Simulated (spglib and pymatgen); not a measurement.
TiGeOs in Ima2

Space group Ima2 (No. 46); a = 7.226 Å, b = 11.352 Å, c = 6.583 Å, α = β = γ = 90.00°

| atom | site | symmetry | x | y | z |
|---|---|---|---|---|---|
| Ti | 4b | m.. | 0.2500 | 0.7287 | 0.0119 |
| Ti | 4b | m.. | 0.7500 | 0.0008 | 0.1669 |
| Ti | 4b | m.. | 0.2500 | 0.3051 | 0.0471 |
| Ge | 4b | m.. | 0.2500 | 0.5382 | 0.2564 |
| Ge | 8c | 1 | 0.0063 | 0.1671 | 0.2463 |
| Os | 4a | ..2 | 0.0000 | 0.0000 | 0.4964 |
| Os | 8c | 1 | 0.0411 | 0.3735 | 0.3746 |

Task: Decompose the zone-centre vibrations into irreducible representations and say which are IR or Raman active.

Result: Point group mm2, 18 atoms in the primitive cell, 54 modes. Γ = 15A1 + 11A2 + 12B1 + 16B2. Acoustic: A1 + B1 + B2. IR active: 14A1 + 11B1 + 15B2. Raman active: 14A1 + 11A2 + 11B1 + 15B2. Silent: none. (Labels as in phonopy's character tables, standard setting.)

The structure is the DFT-relaxed one (GGA, GGA+U or r2SCAN) of Materials Project entry mp-1208195. Analysis: spglib and pymatgen, 0.01 Å.
